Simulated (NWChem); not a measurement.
Isomers of CH4F3NSi, each optimised at PBE0/def2-SVP with NWChem, gas phase unless a solvent is named. Flexible species stand in one conformer each, which need not be the lowest.  Relative energies count from the lowest isomer at each level and are electronic, without zero-point energy, on those geometries.

A: CN[Si](F)(F)F
B: NC[Si](F)(F)F
C: N[SiH2]C(F)(F)F
D: N[Si](CF)(F)F

Q: Which isomer is lowest, and do the levels agree? Levels: PBE0/def2-SVP; PBE/def2-SVP; B3LYP/def2-SVP; Hartree-Fock/def2-SVP; r2SCAN/def2-SVP; PW6B95/def2-SVP; PBE0/def2-SVP.

A: All put A lowest.
```tsv
quantity	A	B	C	D
relative energy, PBE0/def2-SVP (kcal/mol)	0.0	17.2	114.4	39.3
relative energy, PBE/def2-SVP (kcal/mol)	0.0	15.4	109.9	37.9
relative energy, B3LYP/def2-SVP (kcal/mol)	0.0	17.9	116.3	39.8
relative energy, Hartree-Fock/def2-SVP (kcal/mol)	0.0	22.0	123.7	42.8
relative energy, r2SCAN/def2-SVP (kcal/mol)	0.0	17.5	117.2	40.1
relative energy, PW6B95/def2-SVP (kcal/mol)	0.0	18.4	118.3	40.3
relative energy, PBE0/def2-SVP (kcal/mol)	0.0	17.2	114.4	39.3
```
